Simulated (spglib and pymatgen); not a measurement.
Space group R-3m, hexagonal axes (No. 166); a = b = 7.3437 Å, c = 36.3029 Å, α = β = 90.00°, γ = 120.00°

| atom | site | symmetry | x | y | z |
|---|---|---|---|---|---|
| Cs | 6c | 3m | 0.0000 | 0.0000 | 0.1259 |
| Cs | 6c | 3m | 0.0000 | 0.0000 | 0.2899 |
| Li | 6c | 3m | 0.0000 | 0.0000 | 0.4117 |
| In | 3a | -3m | 0.0000 | 0.0000 | 0.0000 |
| In | 3b | -3m | 0.0000 | 0.0000 | 0.5000 |
| Cl | 18h | .m | 0.1629 | 0.3259 | 0.0402 |
| Cl | 18h | .m | 0.0168 | 0.5084 | 0.1247 |

**Question.** Treat the ions as point charges Cs +1, Li +1, In +3, Cl -1: what are the Madelung potentials and the lattice sum per formula unit?

**Answer.** Ewald energy -74.13 eV per Cs2LiInCl6 (-7152 kJ/mol). Potentials: Cs (6c at 0.000, 0.000, 0.126) -7.42 V, Cs (6c at 0.000, 0.000, 0.290) -7.86 V, Li (6c) -10.40 V, In (3a) -22.70 V, In (3b) -21.94 V, Cl (18h at 0.163, 0.326, 0.040) 9.29 V, Cl (18h at 0.017, 0.508, 0.125) 9.26 V (zero of potential: the cell average). This is the point-charge term alone, without repulsion, polarisation or covalency.

Coordinates from mp-571527 of the Materials Project (computed, not measured). Worked out with spglib and pymatgen to 0.01 Å.
